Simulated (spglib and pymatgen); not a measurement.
**Pr3Mn2Sb3O14: a form to analyse**

Space group R-3m, hexagonal axes (No. 166); a = 7.6145 Å, b = 7.6145 Å, c = 17.8923 Å, α = 90.00°, β = 90.00°, γ = 120.00°

```json
[
 {"atom": "Pr", "site": "9e", "symmetry": ".2/m", "x": "0.0000", "y": "0.5000", "z": "0.0000"},
 {"atom": "Mn", "site": "3a", "symmetry": "-3m", "x": "0.0000", "y": "0.0000", "z": "0.0000"},
 {"atom": "Mn", "site": "3b", "symmetry": "-3m", "x": "0.0000", "y": "0.0000", "z": "0.5000"},
 {"atom": "Sb", "site": "9d", "symmetry": ".2/m", "x": "0.5000", "y": "0.5000", "z": "0.5000"},
 {"atom": "O", "site": "6c", "symmetry": "3m", "x": "0.0000", "y": "0.0000", "z": "0.3848"},
 {"atom": "O", "site": "18h", "symmetry": ".m", "x": "0.1331", "y": "0.2662", "z": "0.1865"},
 {"atom": "O", "site": "18h", "symmetry": ".m", "x": "0.2962", "y": "0.1481", "z": "0.0574"}
]
```

**Question.** With the formal charges Pr +3, Mn +2, Sb +5, O -2, give the electrostatic site potentials and the Ewald energy per formula unit.

**Answer.** Ewald energy -890.44 eV per Pr3Mn2Sb3O14 (-85914 kJ/mol). Potentials: Pr (9e) -29.79 V, Mn (3a) -26.99 V, Mn (3b) -24.77 V, Sb (9d) -50.17 V, O (6c) 20.03 V, O (18h at 0.133, 0.266, 0.186) 25.62 V, O (18h at 0.296, 0.148, 0.057) 22.43 V (zero of potential: the cell average). This is the point-charge term alone, without repulsion, polarisation or covalency.

Structure: Materials Project mp-1192218, relaxed with DFT. Analysis: spglib and pymatgen, 0.01 Å.
